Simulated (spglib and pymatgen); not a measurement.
```cif
data_Bi16Rb16
_chemical_formula_sum 'Rb16 Bi16'
_space_group_name_H-M_alt 'P21/c'
_space_group_IT_number 14
_space_group_name_Hall '-P 2ybc'
_cell_length_a 14.99077
_cell_length_b 7.54077
_cell_length_c 14.12094
_cell_angle_alpha 90.000
_cell_angle_beta 113.394
_cell_angle_gamma 90.000
loop_
_atom_site_label
_atom_site_type_symbol
_atom_site_symmetry_multiplicity
_atom_site_Wyckoff_symbol
_atom_site_fract_x
_atom_site_fract_y
_atom_site_fract_z
_atom_site_occupancy
Rb1 Rb 4 e 0.85140 0.35890 0.04930 1
Rb2 Rb 4 e 0.65600 0.07640 0.18860 1
Rb3 Rb 4 e 0.39480 0.30360 0.03330 1
Rb4 Rb 4 e 0.12400 0.11810 0.14510 1
Bi1 Bi 4 e 0.57460 0.29910 0.38090 1
Bi2 Bi 4 e 0.39820 0.06660 0.26980 1
Bi3 Bi 4 e 0.10450 0.37350 0.36360 1
Bi4 Bi 4 e 0.07160 0.63400 0.18720 1
```

Question: List the strongest reflections for Ag Kα radiation (λ = 0.560885 Å).

Answer: Simulated powder pattern, Ag Kα, λ = 0.560885 Å (kinematic, ideal powder, no thermal factors, no anomalous dispersion; the 30 strongest lines at most, above 1 %, up to 2θ = 30°):

```csv
2θ (°),I/Imax (%),hkl
4.67,82,(200)
4.96,58,(002)
5.30,41,(-2 0 2)
6.08,62,(-2 1 1)
6.54,72,(012)
6.80,35,(-2 1 2)
7.44,46,(211)
8.24,23,(-2 1 3)
9.12,23,(212)
9.14,64,(-2 0 4)
9.35,97,(400)+(311)
9.57,60,(-2 2 1)
9.67,60,(-4 1 1)+(-4 1 2)
10.09,100,(-2 1 4)
10.49,75,(221)
10.59,26,(122)
10.91,23,(-3 2 2)
11.07,31,(-2 2 3)+(104)
11.33,57,(023)
11.42,21,(411)
12.18,41,(-4 2 2)+(-4 2 1)
12.68,71,(-4 2 3)+(420)
13.26,20,(214)
13.35,55,(223)
14.05,22,(600)
14.27,33,(-6 1 4)+(132)
17.22,27,(612)+(225)
17.74,21,(-4 3 5)+(-8 1 3)
17.92,20,(-8 1 2)+(-8 1 4)
26.27,19,(11 1 0)+(833)
```

Structure: Materials Project mp-31105, relaxed with DFT. (spglib and pymatgen; tolerance 0.01 Å.)
